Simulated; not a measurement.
Spectroscopic constants of NaH, closed-shell singlet (the spin of the measured ground state).

D_e counts from the fitted minimum to each atom's lowest state at the same level, without counterpoise. The singlet is restricted.

Correlated levels freeze the inner cores; with def2 sets outer-core shells near the valence are correlated too.

The values were computed with an electronic-structure code (Gaussian basis) for Hartree–Fock, density functionals and correlated methods. Each number belongs to the level named beside it.

PBE/def2-TZVPP gives 1.847 eV for the bond energy D_e.

Q: How do the other levels lie against it? Give each less PBE: r2SCAN/def2-TZVPP, PBE0/def2-TZVPP, wB97M-V/def2-TZVPP, B2PLYP/def2-TZVPP, CCSD(T)/def2-QZVPP.

A: r2SCAN/def2-TZVPP 0.039; PBE0/def2-TZVPP -0.071; wB97M-V/def2-TZVPP 0.210; B2PLYP/def2-TZVPP 0.043; CCSD(T)/def2-QZVPP 0.115 eV. 4 of 5 lie above PBE; the widest gap is to wB97M-V/def2-TZVPP.

The program is an electronic-structure code.
